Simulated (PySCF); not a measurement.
Gas-phase reaction: 3 CH3I + 2 H → 3 HI + C3H8

Energies from PySCF, thermal terms from the rigid-rotor harmonic-oscillator model, ideal gas at 1 bar. † marks an energy on the PBE0/def2-TZVP geometry and frequencies; other levels use their own. MP2 freezes the core. Open shells (unrestricted): H (multiplicity 2); the rest are closed-shell singlets. I: scalar-relativistic def2 core potential, no spin-orbit coupling. MP2 isn't extrapolated to the basis-set limit.

MP2/def2-SVP† gives ΔH°(298 K) = -510 kJ.

What do ωB97M-V/def2-TZVP†, M06-2X/def2-TZVP†, PBE/def2-SVP give?

ωB97M-V/def2-TZVP†: -509 kJ; M06-2X/def2-TZVP†: -492 kJ; PBE/def2-SVP: -506 kJ. For scale, ΔH°(298 K) is -510 kJ at this level, -509 kJ at ωB97M-V/def2-TZVP†, and runs from -682 to -421 kJ over the 18 levels computed.
